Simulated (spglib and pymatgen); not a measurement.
```
CELL_PARAMETERS angstrom
      7.35578     0.00000     0.00000
      0.00000     7.55698     0.00000
      0.00000     0.00000     5.44418
ATOMIC_POSITIONS crystal
  Na 0.74042 0.69467 0.25561
  Na 0.25958 0.30533 0.25561
  Na 0.24042 0.80533 0.74439
  Na 0.75958 0.19467 0.74439
  Na 0.75958 0.80533 0.74439
  Na 0.24042 0.19467 0.74439
  Na 0.25958 0.69467 0.25561
  Na 0.74042 0.30533 0.25561
  Na 0.00000 0.50000 0.80356
  Na 0.50000 0.00000 0.19644
  In 0.00000 0.00000 0.22098
  In 0.50000 0.50000 0.77902
  O  0.00000 0.23428 0.01684
  O  0.00000 0.76572 0.01684
  O  0.50000 0.26572 0.98316
  O  0.50000 0.73428 0.98316
  O  0.76105 0.00000 0.42238
  O  0.23895 0.00000 0.42238
  O  0.26105 0.50000 0.57762
  O  0.73895 0.50000 0.57762
```

Question: Give it as an XYZ file.

Answer: 
```xyz
20
Lattice="7.3558 0.0000 0.0000 0.0000 7.5570 0.0000 0.0000 0.0000 5.4442" Properties=species:S:1:pos:R:3 pbc="T T T"
Na     5.4464     5.2496     1.3916
Na     1.9094     2.3074     1.3916
Na     1.7685     6.0859     4.0526
Na     5.5873     1.4711     4.0526
Na     5.5873     6.0859     4.0526
Na     1.7685     1.4711     4.0526
Na     1.9094     5.2496     1.3916
Na     5.4464     2.3074     1.3916
Na     0.0000     3.7785     4.3747
Na     3.6779     0.0000     1.0695
In     0.0000     0.0000     1.2031
In     3.6779     3.7785     4.2411
O      0.0000     1.7704     0.0917
O      0.0000     5.7865     0.0917
O      3.6779     2.0080     5.3525
O      3.6779     5.5489     5.3525
O      5.5981     0.0000     2.2995
O      1.7577     0.0000     2.2995
O      1.9202     3.7785     3.1447
O      5.4356     3.7785     3.1447
```

Coordinates from mp-8840 of the Materials Project (computed, not measured). By spglib and pymatgen, symprec 0.01 Å.
